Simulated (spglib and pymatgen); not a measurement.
Simulated powder pattern, Cu Kα, λ = 1.54184 Å (kinematic, ideal powder, no thermal factors, no anomalous dispersion; the 14 strongest lines at most, above 1 %, up to 2θ = 90°):

```json
[
 {"2θ (°)": "22.59", "I/Imax (%)": "13"},
 {"2θ (°)": "27.19", "I/Imax (%)": "5.5"},
 {"2θ (°)": "29.77", "I/Imax (%)": "23"},
 {"2θ (°)": "36.21", "I/Imax (%)": "13"},
 {"2θ (°)": "36.52", "I/Imax (%)": "100"},
 {"2θ (°)": "38.84", "I/Imax (%)": "54"},
 {"2θ (°)": "45.86", "I/Imax (%)": "8.8"},
 {"2θ (°)": "54.14", "I/Imax (%)": "16"},
 {"2θ (°)": "56.09", "I/Imax (%)": "18"},
 {"2θ (°)": "64.17", "I/Imax (%)": "7.6"},
 {"2θ (°)": "68.60", "I/Imax (%)": "7.6"},
 {"2θ (°)": "68.80", "I/Imax (%)": "30"},
 {"2θ (°)": "69.33", "I/Imax (%)": "10.0"},
 {"2θ (°)": "83.35", "I/Imax (%)": "5.7"}
]
```

Pick the candidate that matches the pattern.
A) YInCu4, F-43m (No. 216), a = b = c = 7.1779 Å, α = β = γ = 90.00°
B) YIn5Rh, P4/mmm (No. 123), a = b = 4.6378 Å, c = 7.4429 Å, α = β = γ = 90.00°
C) Y2InNi2, Cmmm (No. 65), a = 3.8547 Å, b = 14.1650 Å, c = 3.7188 Å, α = β = γ = 90.00°
D) YBRh3, Pm-3m (No. 221), a = b = c = 4.1788 Å, α = β = γ = 90.00°

B, YIn5Rh, P4/mmm (No. 123), a = b = 4.6378 Å, c = 7.4429 Å, α = β = γ = 90.00°

Other candidates: Y2InNi2, DFT-relaxed, Materials Project mp-569523; YInCu4, DFT-relaxed, Materials Project mp-1071645; YBRh3, DFT-relaxed, Materials Project mp-29725.

Structure: Materials Project mp-1206242, relaxed with DFT. By spglib and pymatgen, symprec 0.01 Å.
